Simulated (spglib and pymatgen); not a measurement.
**Sc5Ge4 in Pnma**

Space group Pnma (No. 62); a = 7.1742 Å, b = 13.7857 Å, c = 7.2332 Å, α = β = γ = 90.00°

```json
[
 {"atom": "Sc", "site": "8d", "symmetry": "1", "x": "0.1207", "y": "0.6193", "z": "0.3388"},
 {"atom": "Sc", "site": "8d", "symmetry": "1", "x": "0.0321", "y": "0.1004", "z": "0.1764"},
 {"atom": "Sc", "site": "4c", "symmetry": ".m.", "x": "0.2126", "y": "0.2500", "z": "0.5029"},
 {"atom": "Ge", "site": "8d", "symmetry": "1", "x": "0.2195", "y": "0.0431", "z": "0.5324"},
 {"atom": "Ge", "site": "4c", "symmetry": ".m.", "x": "0.0796", "y": "0.2500", "z": "0.8810"},
 {"atom": "Ge", "site": "4c", "symmetry": ".m.", "x": "0.3402", "y": "0.2500", "z": "0.1414"}
]
```

Problem. What layers does a cut along (010) meet, and what is the surface unit cell?

Solution. Surface mesh 7.174 Å × 7.233 Å, angle 90.0°, area 51.89 Å². The stacking repeats (up to a lateral shift) every 13.786 Å. Layers (atoms within 0.1 Å grouped), per mesh:

| layer | height (Å) | atoms | gap to next (Å) |
|---|---|---|---|
| 1 | 0.00 | Sc2 | 0.26 |
| 2 | 0.26 | Sc2 | 0.79 |
| 3 | 1.05 | Ge2 | 1.19 |
| 4 | 2.24 | Ge2 | 0.79 |
| 5 | 3.03 | Sc2 | 0.26 |
| 6 | 3.29 | Sc2 | 1.80 |
| 7 | 5.09 | Ge4 Sc2 | 1.80 |
| 8 | 6.89 | Sc2 | 0.26 |
| 9 | 7.15 | Sc2 | 0.79 |
| 10 | 7.94 | Ge2 | 1.19 |
| 11 | 9.13 | Ge2 | 0.79 |
| 12 | 9.92 | Sc2 | 0.26 |
| 13 | 10.18 | Sc2 | 1.80 |
| 14 | 11.98 | Ge4 Sc2 | 1.80 |

Coordinates from mp-1198803 of the Materials Project (computed, not measured). Analysis: spglib and pymatgen, 0.01 Å.
